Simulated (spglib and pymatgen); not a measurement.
```yaml
crystal:
  lattice:
    - [7.19018, 0.00000, 0.00000]
    - [0.00000, 4.52263, 0.00000]
    - [0.00000, 0.00000, 7.85277]
  atoms:
    - { symbol: Tb, position: [0.51248, 0.25000, 0.80592] }
    - { symbol: Tb, position: [0.48752, 0.75000, 0.19408] }
    - { symbol: Tb, position: [0.98752, 0.75000, 0.30592] }
    - { symbol: Tb, position: [0.01248, 0.25000, 0.69408] }
    - { symbol: Sb, position: [0.67876, 0.25000, 0.41220] }
    - { symbol: Sb, position: [0.32124, 0.75000, 0.58780] }
    - { symbol: Sb, position: [0.82124, 0.75000, 0.91220] }
    - { symbol: Sb, position: [0.17876, 0.25000, 0.08780] }
    - { symbol: Ir, position: [0.79336, 0.25000, 0.08755] }
    - { symbol: Ir, position: [0.20664, 0.75000, 0.91245] }
    - { symbol: Ir, position: [0.70664, 0.75000, 0.58755] }
    - { symbol: Ir, position: [0.29336, 0.25000, 0.41245] }
```

Question: Find the space group, the conventional cell and the occupied Wyckoff positions.

Answer: Orthorhombic, point group mmm, Pearson symbol oP12; the primitive cell holds 12 atoms. Sites, in one of the equivalent choices of origin:

Space group Pnma (No. 62); a = 7.1902 Å, b = 4.5226 Å, c = 7.8528 Å, α = β = γ = 90.00°

```json
[
 {"atom": "Tb", "site": "4c", "symmetry": ".m.", "x": "0.0125", "y": "0.2500", "z": "0.6941"},
 {"atom": "Sb", "site": "4c", "symmetry": ".m.", "x": "0.1788", "y": "0.2500", "z": "0.0878"},
 {"atom": "Ir", "site": "4c", "symmetry": ".m.", "x": "0.2934", "y": "0.2500", "z": "0.4125"}
]
```

Coordinates from mp-1208331 of the Materials Project (computed, not measured). By spglib and pymatgen, symprec 0.01 Å.
